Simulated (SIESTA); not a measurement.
Band structure of Mg6SiSn (P1, 8 atoms in the cell).

```xyz
8
Lattice="5.1541 0.0000 0.0000 0.0000 3.0418 5.5056 0.0000 -3.0418 5.5056" Properties=species:S:1:pos:R:3 pbc="T T T"
Mg    -0.0005     1.4507     6.5025
Mg    -0.0349    -1.4708     6.5394
Mg    -0.0096    -0.0013     3.6720
Mg     2.5837     1.5319     4.5778
Mg     2.5891    -1.5151     4.5638
Mg     2.5852     0.0033     1.8832
Si     2.5647    -0.0134     7.0548
Sn     0.0304     0.0148     9.2510
```

Method: GGA PBEsol, numerical atomic orbitals DZP, PseudoDojo PBEsol standard norm-conserving potentials (rewritten from UPF to PSML) in SIESTA 5.4.2.

Settings: XC.functional = GGA; XC.authors = PBEsol; potentials = PseudoDojo PBEsol standard; PAO.BasisSize = DZP; PAO.EnergyShift = 0.01 Ry; MeshCutoff = 400 Ry; kgrid.MonkhorstPack = 3 3 3; OccupationFunction = MP; OccupationMPOrder = 0; ElectronicTemperature = 1160.45 K; MaxSCFIterations = 150; SCF.Mixer.Method = Pulay; SCF.Mixer.Weight = 0.2; SCF.Mixer.History = 6.

The starting cell comes from a database of computed structures (which also holds hypothetical and non-ambient phases and stackings), without a prior relaxation at this level. Its atoms were displaced at random from the sites of space group no. 38. Values carry the incompleteness of an atom-centred basis.

Levels in eV from the Fermi level, bands 36 to 41:
```csv
point,36,37,38,39,40,41
Γ,-3.18,-2.56,-2.25,0.08,0.70,0.91
X,-1.69,-1.54,-1.45,-0.64,-0.51,-0.45
S,-1.90,-1.31,-0.40,-0.18,0.20,0.67
R,-3.26,-3.19,0.27,0.62,1.45,1.47
A,-1.26,-1.15,-0.65,-0.59,0.17,0.37
Z,-2.77,-2.68,-1.69,-1.49,-1.02,-0.88
Y,-1.89,-1.82,-1.19,-0.14,0.29,0.84
X1,-1.69,-1.54,-1.45,-0.64,-0.51,-0.45
A1,-1.26,-1.15,-0.65,-0.59,0.17,0.37
T,-3.07,-3.03,0.47,0.68,0.69,0.97
```

Bands cross the Fermi level along this path, so the cell is metallic at this level.

Higher empty bands are left out: an atom-centred basis made for the valence describes them poorly.
